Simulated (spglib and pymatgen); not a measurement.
Simulated powder pattern, Co Kα, λ = 1.79026 Å (kinematic, ideal powder, no thermal factors, no anomalous dispersion; the 14 strongest lines at most, above 1 %, up to 2θ = 90°):

| 2θ (°) | I/Imax (%) |
|---|---|
| 28.14 | 100 |
| 28.28 | 99 |
| 28.71 | 96 |
| 39.75 | 13 |
| 40.13 | 12 |
| 40.18 | 13 |
| 58.18 | 21 |
| 58.50 | 18 |
| 59.44 | 18 |
| 65.12 | 12 |
| 65.34 | 9.2 |
| 65.43 | 9.9 |
| 65.65 | 9.3 |
| 66.32 | 18 |

Question: Which structure gives this pattern?
A. VBrO, Pmmn, origin choice 1 (No. 59), a = 3.4282 Å, b = 3.7769 Å, c = 8.7053 Å, α = β = γ = 90.00°
B. V4O5F7, P1 (No. 1), a = 5.1258 Å, b = 5.2164 Å, c = 8.7903 Å, α = 74.42°, β = 89.76°, γ = 60.66°
C. VBiO4, I4₁/a, origin choice 1 (No. 88), a = b = 5.1221 Å, c = 11.5921 Å, α = β = γ = 90.00°
D. HfVF6, Fm-3m (No. 225), a = b = c = 8.1024 Å, α = β = γ = 90.00°

Answer: B, V4O5F7, P1 (No. 1), a = 5.1258 Å, b = 5.2164 Å, c = 8.7903 Å, α = 74.42°, β = 89.76°, γ = 60.66°

Other candidates: VBiO4, DFT-relaxed, Materials Project mp-23044; HfVF6, DFT-relaxed, Materials Project mp-557938; VBrO, DFT-relaxed, Materials Project mp-27841.

Structure: Materials Project mp-755181, relaxed with DFT. Worked out with spglib and pymatgen to 0.01 Å.
